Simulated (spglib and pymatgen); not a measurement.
Simulated powder pattern, Cu Kα1, λ = 1.54056 Å (kinematic, ideal powder, no thermal factors, no anomalous dispersion; the 14 strongest lines at most, above 1 %, up to 2θ = 90°):

```json
[
 {"2θ (°)": "10.35", "I/Imax (%)": "35"},
 {"2θ (°)": "10.63", "I/Imax (%)": "100"},
 {"2θ (°)": "14.86", "I/Imax (%)": "73"},
 {"2θ (°)": "21.21", "I/Imax (%)": "18"},
 {"2θ (°)": "28.37", "I/Imax (%)": "18"},
 {"2θ (°)": "33.24", "I/Imax (%)": "10"},
 {"2θ (°)": "33.98", "I/Imax (%)": "13"},
 {"2θ (°)": "35.44", "I/Imax (%)": "60"},
 {"2θ (°)": "38.94", "I/Imax (%)": "11"},
 {"2θ (°)": "42.83", "I/Imax (%)": "17"},
 {"2θ (°)": "43.20", "I/Imax (%)": "21"},
 {"2θ (°)": "44.62", "I/Imax (%)": "12"},
 {"2θ (°)": "50.24", "I/Imax (%)": "11"},
 {"2θ (°)": "51.72", "I/Imax (%)": "11"}
]
```

To which candidate does the pattern belong?
A. Cs2WO4, Pnma (No. 62), a = 8.5594 Å, b = 6.5768 Å, c = 11.6629 Å, α = β = γ = 90.00°
B. W(S4Cl3)2, P-1 (No. 2), a = 8.0794 Å, b = 8.0800 Å, c = 12.9854 Å, α = 100.51°, β = 96.97°, γ = 90.15°
C. Cs(WCl3)3, P-3 (No. 147), a = b = 9.6018 Å, c = 8.5385 Å, α = β = 90.00°, γ = 120.00°
D. PW6Cl17, Imm2 (No. 44), a = 6.8672 Å, b = 16.3929 Å, c = 10.4371 Å, α = β = γ = 90.00°

C, Cs(WCl3)3, P-3 (No. 147), a = b = 9.6018 Å, c = 8.5385 Å, α = β = 90.00°, γ = 120.00°

Other candidates: W(S4Cl3)2, DFT-relaxed, Materials Project mp-28575; Cs2WO4, DFT-relaxed, Materials Project mp-1193656; PW6Cl17, DFT-relaxed, Materials Project mp-1191628.

The structure is the DFT-relaxed one (GGA, GGA+U or r2SCAN) of Materials Project entry mp-568039. (spglib and pymatgen; tolerance 0.01 Å.)
